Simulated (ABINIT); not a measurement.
ABINIT is run on SrVO3 (Pm-3m, 5 atoms in the cell), and the run fails. The aim is a self-consistent single point with DFT, PBE, plane waves, PAW (JTH v2.0 PBE PAW).

Input:

```
# SrVO3, JTH v2.0 PBE PAW
pp_dirpath "./"
pseudos "Sr.GGA_PBE-JTH.xml, V.GGA_PBE-JTH.xml, O.GGA_PBE-JTH.xml"
acell 3.9008900000 3.9008900000 3.9008900000 Angstrom
rprim
         1.0000000000    0.0000000000    0.0000000000
         0.0000000000    1.0000000000    0.0000000000
         0.0000000000    0.0000000000    1.0000000000
natom 5
ntypat 3
znucl 38 23 8
typat 1 2 3 3 3
xred
         0.0000000000    0.0000000000    0.0000000000
         0.5000000000    0.5000000000    0.5000000000
         0.5000000000    0.0000000000    0.5000000000
         0.0000000000    0.5000000000    0.5000000000
         0.5000000000    0.5000000000    0.0000000000
ecut 816 eV
pawecutdg 1633 eV
pawxcdev 0
ixc 11
nsppol 2
spinat
      0 0 0
      0 0 2
      0 0 0
      0 0 0
      0 0 0
occopt 3
tsmear 0.00183747
nband 29
kptopt 1
ngkpt 5 5 5
nshiftk 1
shiftk 0 0 0
nstep 3
tolvrs 1.0e-12
prtwf 0
prtden 0
prtvol 1
enunit 1
```

Log, with long lists cut:

```
--- !BeginCycle
solver: {iscf: 17, nstep: 3, nline: 4, wfoptalg: 10, }
tolerances: {tolvrs: 1.00E-12, }
...

     iter   Etot(hartree)     deltaE(h) residm    nres2    magn
 ETOT  1  -151.32218813817    -1.51E+02 7.46E-01 1.64E+02 0.995
 ETOT  2  -152.26964026231    -9.47E-01 2.74E-02 1.10E+03 0.857
 ETOT  3  -151.85394455853     4.16E-01 1.83E-01 4.11E+01 0.846

 Cartesian components of stress tensor (hartree/bohr^3)
  sigma(1 1)= -3.92607119E-03  sigma(3 2)=  0.00000000E+00
  sigma(2 2)= -3.92607119E-03  sigma(3 1)=  0.00000000E+00
  sigma(3 3)= -3.92607119E-03  sigma(2 1)=  0.00000000E+00
 scprqt:  WARNING -
  nstep=    3 was not enough SCF cycles to converge;
  density residual=  4.111E+01 exceeds tolvrs=  1.000E-12

 Integrated electronic and magnetization densities in atomic spheres:
 Radius=ratsph(iatom), smearing ratsm=  0.0000. Diff(up-dn)=approximate z local magnetic moment.
   [... lines left out ...]
 Total magnetization (from the atomic spheres):             0.786271
 Total magnetization (exact up - dn):                       0.846485
 Fermi (or HOMO) energy (eV) =   9.08293   Average Vxc (eV)= -11.29189
   [... lines left out ...]
 prteigrs : prtvol=0 or 1, do not print more k-points.

--- !EnergyTerms
kinetic             :  4.21330498999448E+01
hartree             :  3.59408860103629E+01
xc                  : -1.92351535172777E+01
Ewald energy        : -1.12498651827606E+02
psp_core            :  6.07304569810018E+00
local_psp           : -1.13890061657536E+02
internal            : -1.50890214452318E+02
'-kT*entropy'       : -5.93335828461145E-04
total_energy        : -1.50890807788146E+02
total_energy_eV     : -4.10594769166872E+03
...

-Cartesian components of stress tensor (GPa)         [Pressure=  1.1551E+02 GPa]
- sigma(1 1)= -1.15508983E+02  sigma(3 2)=  0.00000000E+00
- sigma(2 2)= -1.15508983E+02  sigma(3 1)=  0.00000000E+00
- sigma(3 3)= -1.15508983E+02  sigma(2 1)=  0.00000000E+00

 Calculation completed.
```

**Question.** What is wrong, and how is it fixed?

**Answer.** The fault is an iteration limit that is too low. The loop is cut before its threshold is met, so whatever is printed at the end is not self-consistent. To fix it, raise the limit, or leave it to the default. The run ended unconverged after 3 iterations.

An input that runs soundly differs in these lines (not the only fix; some lines may just follow from the change or write a value another way):
```diff
-nstep 3
+nstep 100
```

With that input, the run converged in 21 iterations: free energy E − TS -4131.68 eV; Fermi level (on the code's own zero) 7.66 eV; pressure -4.71 GPa; size of the cell's spin moment 0.76 μB; site moments (μB, in the program's spheres or projections) Sr 0.00, V 0.70, O -0.01, O -0.01, O -0.01 (DFT, PBE, plane waves, PAW (JTH v2.0 PBE PAW)).

On the sound input: the starting cell comes from a database of computed structures (which also holds hypothetical and non-ambient phases and stackings), without a prior relaxation at this level. With one magnetic atom in the cell only a parallel order is possible. With a pressure of about -5 GPa the cell is away from its equilibrium volume at this level.
